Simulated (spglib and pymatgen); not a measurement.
Simulated powder pattern, Cu Kα1, λ = 1.54056 Å (kinematic, ideal powder, no thermal factors, no anomalous dispersion; the 14 strongest lines at most, above 1 %, up to 2θ = 90°):

```csv
2θ (°),I/Imax (%)
16.94,42
18.62,22
19.35,26
32.98,35
35.17,83
35.58,100
37.76,29
39.28,47
41.65,15
44.88,26
56.15,20
60.05,26
61.37,26
74.34,22
```

Q: Which structure gives this pattern?
A) CdTe, P6₃mc (No. 186), a = b = 4.6333 Å, c = 7.6024 Å, α = β = 90.00°, γ = 120.00°
B) CdO, Fm-3m (No. 225), a = b = c = 4.7220 Å, α = β = γ = 90.00°
C) CaCd2, P6₃/mmc (No. 194), a = b = 6.0380 Å, c = 9.5229 Å, α = β = 90.00°, γ = 120.00°
D) CdS, F-43m (No. 216), a = b = c = 5.8859 Å, α = β = γ = 90.00°

A: C, CaCd2, P6₃/mmc (No. 194), a = b = 6.0380 Å, c = 9.5229 Å, α = β = 90.00°, γ = 120.00°

Other candidates: CdS, DFT-relaxed, Materials Project mp-2469; CdO, DFT-relaxed, Materials Project mp-1132; CdTe, DFT-relaxed, Materials Project mp-12779.

Coordinates from mp-1078 of the Materials Project (computed, not measured). Analysis: spglib and pymatgen, 0.01 Å.
